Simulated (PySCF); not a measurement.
Gas-phase reaction: CH3SiHCl2 + C → SiCl2 + C2H4

Energies from PySCF, thermal terms from the rigid-rotor harmonic-oscillator model, ideal gas at 1 bar. † marks an energy on the PBE0/def2-TZVP geometry and frequencies; other levels use their own. MP2 freezes the core. 6-31G* has spherical d functions here. Open shells (unrestricted): C (multiplicity 3, electronic degeneracy 9); the rest are closed-shell singlets. Spin-orbit splitting is ignored; it lowers the true energy and changes the entropy of C. MP2 isn't extrapolated to the basis-set limit; its ΔH°(298 K) is -425.6 kJ in def2-SVP and -427.3 kJ in def2-TZVPP. The harmonic model lacks anharmonicity and excited electronic states, which grow with temperature; levels with a mode under 35 cm⁻¹ are left out. Internal rotation in CH3SiHCl2 is treated as a harmonic vibration of one conformer, which makes the entropy rough.

ΔH° and ΔS° at 298 K: HF/6-31G* -253 kJ, 15 J/K; HF/def2-TZVP† -259 kJ, 13 J/K; MP2/def2-SVP† -426 kJ, 13 J/K.

Q: With the heat capacities included, give log10 K (1 bar) at 800, 1000, 1400, 1800, 2500 K from HF/6-31G*, HF/def2-TZVP†, MP2/def2-SVP†.

A: 
```csv
T (K),HF/6-31G*,HF/def2-TZVP†,MP2/def2-SVP†
800,16.9,17.2,28.1
1000,13.5,13.7,22.4
1400,9.5,9.6,15.8
1800,7.2,7.2,12.1
2500,4.9,4.9,8.4
```
